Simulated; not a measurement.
Spectroscopic constants of SiF+, closed-shell singlet (lowest of 2S+1 = 1, 3, 5 at CCSD(T)/def2-TZVPP on PBE0 minima; our sources give no spin for the ground state, which may be another).

Seven points along R, fitted to fifth degree in 1/R; most abundant isotopes. Runs in def2 and cc sets follow the lowest solution found near the PBE0 minimum. The singlet is held restricted. HF and MP2 rows in def2 and cc sets belong to the determinant that coupled cluster picked by its CCSD energy.

Correlated levels freeze the cores. CBS: X⁻³ extrapolation of the correlation energy, Hartree–Fock from the larger set.

Run with Gaussian orbitals. Values without a source in brackets are computed.

Problem. What bond length and harmonic frequency does SCS-MP2/def2-TZVPP give?

Solution. r_e = 1.538 Å, ω_e = 1046 cm⁻¹.

Problem. What bond length and harmonic frequency does CCSD/aug-cc-pV(Q+d)Z give?

Solution. r_e = 1.529 Å, ω_e = 1064 cm⁻¹.

Problem. What bond length and harmonic frequency does CCSD(T)/CBS(aug-cc-pV(Q+d)Z, aug-cc-pV(5+d)Z) give?

Solution. r_e = 1.532 Å, ω_e = 1049 cm⁻¹.
